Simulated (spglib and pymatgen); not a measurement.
**ZrV$_{2}$: a form to analyse**

```yaml
crystal:
  lattice:
    - [0.00000, 3.66740, 3.66740]
    - [3.66740, 0.00000, 3.66740]
    - [3.66740, 3.66740, 0.00000]
  atoms:
    - { symbol: Zr, position: [0.25000, 0.25000, 0.25000] }
    - { symbol: Zr, position: [0.00000, 0.00000, 0.00000] }
    - { symbol: V, position: [0.62500, 0.12500, 0.62500] }
    - { symbol: V, position: [0.62500, 0.62500, 0.62500] }
    - { symbol: V, position: [0.12500, 0.62500, 0.62500] }
    - { symbol: V, position: [0.62500, 0.62500, 0.12500] }
```

Task: Give the reciprocal lattice vectors (with 2π) and the volume of the Brillouin zone.

Result: rows in 1/Å:
```
-0.8566   0.8566   0.8566
 0.8566  -0.8566   0.8566
 0.8566   0.8566  -0.8566
```

Zone volume 2.514 Å⁻³.

Task: Reduce the Γ-centred 8×8×8 Monkhorst–Pack mesh by symmetry and time reversal: how many points are left?

Result: 29 of 512.

Task: Give a standard band path and its points in this reciprocal basis.

Result: One answer among several that fit: the path of Hinuma et al. (seekpath, lattice type cF2): Γ–X, X–U, K–Γ, Γ–L, L–W, W–X.

```json
[
 {"point": "Γ", "k1": "0.0000", "k2": "0.0000", "k3": "0.0000"},
 {"point": "X", "k1": "0.5000", "k2": "0.0000", "k3": "0.5000"},
 {"point": "U", "k1": "0.6250", "k2": "0.2500", "k3": "0.6250"},
 {"point": "K", "k1": "0.3750", "k2": "0.3750", "k3": "0.7500"},
 {"point": "L", "k1": "0.5000", "k2": "0.5000", "k3": "0.5000"},
 {"point": "W", "k1": "0.5000", "k2": "0.2500", "k3": "0.7500"}
]
```

The structure is the DFT-relaxed one (GGA, GGA+U or r2SCAN) of Materials Project entry mp-258. (spglib and pymatgen; tolerance 0.01 Å.)
